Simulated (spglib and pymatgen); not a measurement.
Simulated powder pattern, Cu Kα, λ = 1.54184 Å (kinematic, ideal powder, no thermal factors, no anomalous dispersion; the 14 strongest lines at most, above 1 %, up to 2θ = 90°):

| 2θ (°) | I/Imax (%) |
|---|---|
| 26.80 | 25 |
| 29.24 | 23 |
| 29.72 | 23 |
| 30.76 | 32 |
| 32.89 | 100 |
| 35.29 | 58 |
| 35.32 | 41 |
| 35.73 | 47 |
| 36.20 | 24 |
| 39.35 | 22 |
| 40.69 | 17 |
| 41.92 | 22 |
| 60.07 | 16 |
| 61.56 | 28 |

Pick the candidate that matches the pattern.
(A) Ho3GaO6, Cmc2₁ (No. 36), a = 8.7798 Å, b = 11.0090 Å, c = 5.3770 Å, α = β = γ = 90.00°
(B) HoGa2Co3, P6/mmm (No. 191), a = b = 8.7323 Å, c = 3.9929 Å, α = β = 90.00°, γ = 120.00°
(C) Ho6GaCo2, Immm (No. 71), a = 9.1598 Å, b = 9.4871 Å, c = 9.6779 Å, α = β = γ = 90.00°
(D) Ho(CoB)4, P4₂/nmc, origin choice 1 (No. 137), a = b = 5.0028 Å, c = 6.9742 Å, α = β = γ = 90.00°

C, Ho6GaCo2, Immm (No. 71), a = 9.1598 Å, b = 9.4871 Å, c = 9.6779 Å, α = β = γ = 90.00°

Other candidates: Ho3GaO6, DFT-relaxed, Materials Project mp-31114; HoGa2Co3, DFT-relaxed, Materials Project mp-1105905; Ho(CoB)4, DFT-relaxed, Materials Project mp-1188650.

Structure: Materials Project mp-11844, relaxed with DFT. Analysis: spglib and pymatgen, 0.01 Å.
